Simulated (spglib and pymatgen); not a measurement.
# PrSi in Pnma

```cif
data_Pr4Si4
_chemical_formula_sum 'Pr4 Si4'
_space_group_name_H-M_alt 'Pnma'
_space_group_IT_number 62
_space_group_name_Hall '-P 2ac 2n'
_cell_length_a 8.35709
_cell_length_b 3.96197
_cell_length_c 5.99040
_cell_angle_alpha 90.000
_cell_angle_beta 90.000
_cell_angle_gamma 90.000
loop_
_atom_site_label
_atom_site_type_symbol
_atom_site_symmetry_multiplicity
_atom_site_Wyckoff_symbol
_atom_site_fract_x
_atom_site_fract_y
_atom_site_fract_z
_atom_site_occupancy
Pr1 Pr 4 c 0.17924 0.25000 0.11335 1
Si1 Si 4 c 0.03449 0.25000 0.61896 1
```

Problem. How many optical modes are there at Γ, of which symmetry, and which show in IR and Raman spectra?

Solution. Point group mmm, 8 atoms in the primitive cell, 24 modes. Γ = 4Ag + 2B1g + 4B2g + 2B3g + 2Au + 4B1u + 2B2u + 4B3u. Acoustic: B1u + B2u + B3u. IR active: 3B1u + B2u + 3B3u. Raman active: 4Ag + 2B1g + 4B2g + 2B3g. Silent: 2Au. (Labels as in phonopy's character tables, standard setting.)

The structure is the DFT-relaxed one (GGA, GGA+U or r2SCAN) of Materials Project entry mp-9968. (spglib and pymatgen; tolerance 0.01 Å.)
